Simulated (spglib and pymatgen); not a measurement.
# TbTl in Pm-3m

Space group Pm-3m (No. 221); a = b = c = 3.7785 Å, α = β = γ = 90.00°

```
atom  site  symmetry       x       y       z
----  ----  --------  ------  ------  ------
Tb      1a      m-3m  0.0000  0.0000  0.0000
Tl      1b      m-3m  0.5000  0.5000  0.5000
```

All Tb atoms are moved by 0.15 Å along [100], the rest is kept.

Problem. Which space group has the crystal after this change?

Solution. Tetragonal, point group 4mm (order 8, from 48), Pearson symbol tP2. (No energy is implied.) Sites in one of the equivalent settings:

Space group P4mm (No. 99); a = b = c = 3.7785 Å, α = β = γ = 90.00°

```json
[
 {"atom": "Tb", "site": "1a", "symmetry": "4mm", "x": "0.0000", "y": "0.0000", "z": "0.0397"},
 {"atom": "Tl", "site": "1b", "symmetry": "4mm", "x": "0.5000", "y": "0.5000", "z": "0.5000"}
]
```

Coordinates from mp-30878 of the Materials Project (computed, not measured). Worked out with spglib and pymatgen to 0.01 Å.
